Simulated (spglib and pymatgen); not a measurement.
**Yb$_{5}$Ag$_{3}$: one structure**

A powder of Yb$_{5}$Ag$_{3}$ is tetragonal.

Simulated powder pattern, Cu Kα, λ = 1.54184 Å (kinematic, ideal powder, no thermal factors, no anomalous dispersion; the 18 strongest lines at most, above 1 %, up to 2θ = 90°):

```csv
2θ (°),I/Imax (%)
25.94,9.0
29.04,16
31.19,100
32.06,12
33.27,35
35.96,47
36.60,12
39.84,7.7
47.89,7.2
50.48,8.6
51.19,16
52.25,10
55.30,15
62.68,12
65.37,8.3
65.94,7.6
66.55,12
75.99,6.8
```

Assign Miller indices and find the cell.

Centring I, a = 7.8970 Å, b = 7.8970 Å, c = 14.7326 Å, α = 90.00°, β = 90.00°, γ = 90.00°. Lines: 25.94° (211), 29.04° (114), 31.19° (213), 32.06° (220), 33.27° (204), 35.96° (310), 36.60° (006), 39.84° (215), 47.89° (411), 50.48° (217), 51.19° (413), 52.25° (316), 55.30° (334), 62.68° (318), 65.37° (514), 65.94° (417), 66.55° (523), 75.99° (2 1 11). The structure behind the pattern has space group I4/mcm (No. 140); the lines alone need not fix it.

Coordinates from mp-571212 of the Materials Project (computed, not measured). By spglib and pymatgen, symprec 0.01 Å.
